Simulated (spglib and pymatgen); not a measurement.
A powder of Rb2CoAgF6 is cubic.

Simulated powder pattern, Ag Kα, λ = 0.560885 Å (kinematic, ideal powder, no thermal factors, no anomalous dispersion; the 18 strongest lines at most, above 1 %, up to 2θ = 30°):

| 2θ (°) | I/Imax (%) |
|---|---|
| 6.47 | 1.4 |
| 7.48 | 2.6 |
| 10.58 | 100 |
| 12.41 | 4.4 |
| 12.97 | 4.8 |
| 14.98 | 42 |
| 16.34 | 4.4 |
| 18.38 | 43 |
| 19.50 | 1.5 |
| 21.25 | 27 |
| 23.79 | 23 |
| 24.97 | 1.0 |
| 26.10 | 8.7 |
| 28.24 | 26 |
| 29.00 | 1.8 |

Question: Index the lines and give the lattice centring and cell parameters.

Answer: With 1/d² = (h² + k² + l²)/a², the values of sin²θ stand in the ratios 3 : 4 : 8 : 11 : 12 : 16 : 19 : 24 : 27 : 32 : 40 : 44 : 48 : 56 : 59. Centring F, a = b = c = 8.604 Å, α = β = γ = 90.00°. Lines: 6.47° (111), 7.48° (200), 10.58° (220), 12.41° (311), 12.97° (222), 14.98° (400), 16.34° (331), 18.38° (422), 19.50° (333)+(511), 21.25° (440), 23.79° (620), 24.97° (622), 26.10° (444), 28.24° (642), 29.00° (731)+(553). The structure behind the pattern has space group Fm-3m (No. 225); the lines alone need not fix it.

Coordinates from mp-1110611 of the Materials Project (computed, not measured). Worked out with spglib and pymatgen to 0.01 Å.
